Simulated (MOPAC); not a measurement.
Job for MOPAC: PM6 on CH4O (SMILES CO).

```
PM6 1SCF PRECISE CHARGE=0 THREADS=1
CH4O

C     -0.34721479 1     0.45845580 1     4.33582318 1
O      0.31812407 1    -0.61321240 1     3.69172850 1
H      0.06788734 1     1.43430873 1     4.05570425 1
H     -0.20964651 1     0.32535289 1     5.40873550 1
H     -1.42397492 1     0.46525302 1     4.12689768 1
H      0.19964829 1    -0.50944753 1     2.73768061 1
```

Program output:

```
*******************************************************************************
 **                                                                           **
 **                              MOPAC v23.2.5                                **
 **                                                                           **
 *******************************************************************************
 ** MOPAC's Digital Object Identifier: https://doi.org/10.5281/zenodo.6511958 **
 **                                                                           **
 ** Please cite the open-source release paper for use of this MOPAC version:  **
 ** J. E. Moussa and J. J. P. Stewart (2026)                                  **
 ** MOPAC: An open-source semiempirical molecular orbital program             **
 ** J. Open Source Softw., 11(119), 8025, https://doi.org/10.21105/joss.08025 **
 *******************************************************************************

                              PM6 CALCULATION RESULTS

 *******************************************************************************
 *  PM6        - The PM6 Hamiltonian to be used
 *
 *
 *
 *                 CHARGE ON SYSTEM = 0
 *
 *
 *
 *  PRECISE    - TIGHTER CRITERIA TO BE USED
 *  1SCF       - DO 1 SCF AND THEN STOP
 *  THREADS=1  - MULTI-THREADING NOT USED
 *  T=         - A TIME OF 172800.0 SECONDS REQUESTED
 *  DUMP=N     - RESTART FILE WRITTEN EVERY 7200.0 SECONDS REQUESTED
 *******************************************************************************
PM6 1SCF PRECISE CHARGE=0 THREADS=1
 CH4O

   ATOM   CHEMICAL          X               Y               Z
  NUMBER   SYMBOL      (ANGSTROMS)     (ANGSTROMS)     (ANGSTROMS)

     1       C         -0.34721479  *   0.45845580  *   4.33582318  *
     2       O          0.31812407  *  -0.61321240  *   3.69172850  *
     3       H          0.06788734  *   1.43430873  *   4.05570425  *
     4       H         -0.20964651  *   0.32535289  *   5.40873550  *
     5       H         -1.42397492  *   0.46525302  *   4.12689768  *
     6       H          0.19964829  *  -0.50944753  *   2.73768061  *



          CARTESIAN COORDINATES

    NO.       ATOM           X           Y           Z

     1         C         -0.3472      0.4585      4.3358
     2         O          0.3181     -0.6132      3.6917
     3         H          0.0679      1.4343      4.0557
     4         H         -0.2096      0.3254      5.4087
     5         H         -1.4240      0.4653      4.1269
     6         H          0.1996     -0.5094      2.7377

 General Reference for PM6:
 "Optimization of Parameters for Semiempirical Methods V: Modification of NDDO Approximations
 and Application to 70 Elements", J. J. P. Stewart, J. Mol. Mod., 13, 1173-1213 (2007)
 URL: https://link.springer.com/article/10.1007/s00894-007-0233-4

           Empirical Formula: C H4 O  =     6 atoms



      MOLECULAR POINT GROUP   :   Cs


      RHF CALCULATION, NO. OF DOUBLY OCCUPIED LEVELS = 7


 -------------------------------------------------------------------------------
 PM6 1SCF PRECISE CHARGE=0 THREADS=1
 CH4O



     1SCF WAS SPECIFIED, SO BFGS WAS NOT USED
     SCF FIELD WAS ACHIEVED


                              PM6 CALCULATION
                                                       MOPAC v23.2.5 Linux




          FINAL HEAT OF FORMATION =        -47.73015 KCAL/MOL =    -199.70293 KJ/MOL


          COSMO AREA              =         66.15 SQUARE ANGSTROMS
          COSMO VOLUME            =         47.82 CUBIC ANGSTROMS

          IONIZATION POTENTIAL    =         10.519872 EV
          HOMO LUMO ENERGIES (EV) =        -10.520  2.775
          NO. OF FILLED LEVELS    =          7
          MOLECULAR WEIGHT        =         32.0420         POINT GROUP:  Cs

          MOLECULAR DIMENSIONS (Angstroms)

            Atom       Atom       Distance
            H     6    H     4     2.82824
            O     2    H     5     1.85045
            H     3    O     2     1.56000


          SCF CALCULATIONS        =          1





   ATOM   CHEMICAL          X               Y               Z
  NUMBER   SYMBOL      (ANGSTROMS)     (ANGSTROMS)     (ANGSTROMS)

     1       C         -0.34721479  *   0.45845580  *   4.33582318  *
     2       O          0.31812407  *  -0.61321240  *   3.69172850  *
     3       H          0.06788734  *   1.43430873  *   4.05570425  *
     4       H         -0.20964651  *   0.32535289  *   5.40873550  *
     5       H         -1.42397492  *   0.46525302  *   4.12689768  *
     6       H          0.19964829  *  -0.50944753  *   2.73768061  *

                             CARTESIAN COORDINATES

   1    C       -0.347214790     0.458455800     4.335823180
   2    O        0.318124070    -0.613212400     3.691728500
   3    H        0.067887340     1.434308730     4.055704250
   4    H       -0.209646510     0.325352890     5.408735500
   5    H       -1.423974920     0.465253020     4.126897680
   6    H        0.199648290    -0.509447530     2.737680610


           Empirical Formula: C H4 O  =     6 atoms



      MOLECULAR POINT GROUP   :   Cs


                  EIGENVALUES
 -30.12203 -24.75696 -18.09573 -15.38439 -15.12023 -12.45753 -10.51987   2.77515
   5.04765   5.21241   5.65693   5.99725


              NET ATOMIC CHARGES AND DIPOLE CONTRIBUTIONS

  ATOM NO.   TYPE          CHARGE      No. of ELECS.   s-Pop       p-Pop
    1          C          -0.185467        4.1855     1.08296     3.10251
    2          O          -0.511976        6.5120     1.81399     4.69799
    3          H           0.121303        0.8787     0.87870
    4          H           0.154533        0.8455     0.84547
    5          H           0.121198        0.8788     0.87880
    6          H           0.300410        0.6996     0.69959
 DIPOLE           X         Y         Z       TOTAL
 POINT-CHG.    -1.130     1.712    -0.211     2.062
 HYBRID         0.017    -0.058    -0.388     0.392
 SUM           -1.113     1.655    -0.598     2.082


          ATOMIC ORBITAL ELECTRON POPULATIONS

     Atom    s        px        py        pz
    1  C   1.08296   1.06353   0.95239   1.08659
    2  O   1.81399   1.80348   1.54918   1.34532
    3  H   0.87870
    4  H   0.84547
    5  H   0.87880
    6  H   0.69959

 **********************
 *                    *
 * JOB ENDED NORMALLY *
 *                    *
 **********************




 == MOPAC DONE ==
```

The run finished.

Cost: around 0.020 core-seconds (rough).
